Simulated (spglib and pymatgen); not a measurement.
A powder of Tb3(MnC3)2 is hexagonal.

Simulated powder pattern, Mo Kα, λ = 0.71073 Å (kinematic, ideal powder, no thermal factors, no anomalous dispersion; the 18 strongest lines at most, above 1 %, up to 2θ = 45°):

```tsv
2θ (°)	I/Imax (%)
12.96	100
14.21	24
15.38	42
16.36	25
17.44	19
17.46	37
19.23	15
21.80	13
22.53	26
24.01	16
24.77	13
26.67	15
26.75	9.5
26.79	23
30.43	9.2
32.72	9.8
35.74	9.1
36.79	11
```

Question: Index the lines and give the lattice centring and cell parameters.

Answer: Centring P, a = b = 8.1114 Å, c = 4.9965 Å, α = β = 90.00°, γ = 120.00°. Lines: 12.96° (1 1 -2 1), 14.21° (2 0 -2 1), 15.38° (1 2 -3 0)+(2 1 -3 0), 16.36° (0002), 17.44° (2 1 -3 1)+(1 2 -3 1), 17.46° (3 0 -3 0), 19.23° (1 1 -2 2), 21.80° (2 2 -4 1), 22.53° (2 1 -3 2)+(1 2 -3 2), 24.01° (3 0 -3 2), 24.77° (4 0 -4 1), 26.67° (1 1 -2 3), 26.75° (3 1 -4 2)+(1 3 -4 2), 26.79° (2 3 -5 1)+(3 2 -5 1), 30.43° (2 3 -5 2)+(3 2 -5 2), 32.72° (1 5 -6 0)+(5 1 -6 0), 35.74° (2 3 -5 3)+(3 2 -5 3), 36.79° (1 5 -6 2)+(5 1 -6 2). The structure behind the pattern has space group P6₃/m (No. 176); the lines alone need not fix it.

Coordinates from mp-28827 of the Materials Project (computed, not measured). Analysis: spglib and pymatgen, 0.01 Å.
